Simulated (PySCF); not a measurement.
Gas-phase reaction: SF₃ + O = SO + 3 F

Method: PySCF energies (xtb for GFN2) plus ideal-gas RRHO corrections (1 bar). The comparison is the NASA 1993 polynomial table, which mixes measured and estimated data. After a fit of one offset per element over all species, the range-separated, M06-2X, PBE0/def2-QZVP and CCSD(T)/def2-TZVPP enthalpies, where run, lie to one side of the table for SF₃ (+47 kJ/mol): a fault of the table's entry, another state or a shared error of the levels is possible; this was not checked at source. S°(298 K) at PBE0/def2-TZVP differs from the NASA 1993 table for SF₃ (+10 J/mol/K); whether the harmonic model or the table's entry is off was not settled. † marks an energy on the PBE0/def2-TZVP geometry and frequencies; other levels use their own. CCSD(T) freezes the core. Open shells (unrestricted): SF₃ (multiplicity 2), O (multiplicity 3, electronic degeneracy 9), SO (multiplicity 3), F (multiplicity 2, electronic degeneracy 6). GFN2 has no spin-polarisation term. Spin-orbit splitting is ignored; it lowers the true energy and changes the entropy of O, F. For this reaction the table lies outside the span of B3LYP, CCSD(T), M06-2X, MP2, PBE0, r2SCAN, ωB97M-V, ωB97X-V in their largest bases here; which side is off was not settled. CCSD(T) isn't extrapolated to the basis-set limit; its ΔH°(298 K) is 319.3 kJ in def2-SVP and 406.9 kJ in def2-TZVPP. The harmonic model lacks anharmonicity and excited electronic states, which grow with temperature; levels with a mode under 35 cm⁻¹ are left out. The table's entry may be an old estimate for SF₃, SO (not checked at source). Warning, point group unlike the PBE0 one: SF₃ (GFN2-xTB).

log10 K (1 bar standard state):

| T (K) | table | BLYP/def2-TZVP† | CCSD(T)/def2-TZVPP† | GFN2-xTB |
|---|---|---|---|---|
| 1000 | -12.7 | -11.8 | -8.4 | -1.5 |
| 1200 | -8.4 | -7.7 | -4.9 | 0.9 |
| 1600 | -2.9 | -2.6 | -0.5 | 3.8 |
| 2000 | 0.3 | 0.5 | 2.2 | 5.6 |
| 2500 | 2.9 | 2.9 | 4.3 | 7.0 |
Ten kJ in ΔG° is worth 0.52 decades in K at 1000 K and 0.21 at 2500 K.
